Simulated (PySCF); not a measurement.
Gas-phase reaction: GeHF3 + H2 ⇌ GeH3F + 2 F

Energies from PySCF, thermal terms from the rigid-rotor harmonic-oscillator model, ideal gas at 1 bar. † marks an energy on the PBE0/def2-TZVP geometry and frequencies; other levels use their own. MP2 and CCSD(T) freeze the core. 6-31G* has spherical d functions here. Open shells (unrestricted): F (multiplicity 2, electronic degeneracy 6); the rest are closed-shell singlets. Spin-orbit splitting is ignored; it lowers the true energy and changes the entropy of F. B3LYP is the form with VWN-RPA correlation. Ge: all electrons, no relativistic terms. GeHF3: computed as isolated molecules; such fragments, hydroxides, amides, oligomers or adducts are transient or little studied in the gas. MP2 isn't extrapolated to the basis-set limit; its ΔH°(298 K) is 811.7 kJ in def2-SVP and 863.7 kJ in def2-TZVPP. CCSD(T) isn't extrapolated to the basis-set limit; its ΔH°(298 K) is 751.0 kJ in def2-SVP and 800.3 kJ in def2-TZVPP. The harmonic model lacks anharmonicity and excited electronic states, which grow with temperature; levels with a mode under 35 cm⁻¹ are left out.

```tsv
level	ΔE electronic, kJ	ΔH°(298 K), kJ	ΔS°(298 K), J/K	ΔG°(1600 K), kJ
B3LYP/6-31G*	799	798	148	567
CCSD(T)/def2-SVP†	751	751	148	519
HF/def2-TZVP†	555	556	148	324
MP2/def2-SVP†	811	812	148	580
r2SCAN/def2-TZVP†	817	818	148	586
```
ΔH° is lowest at HF/def2-TZVP† and highest at r2SCAN/def2-TZVP†. No reference value is set beside these.
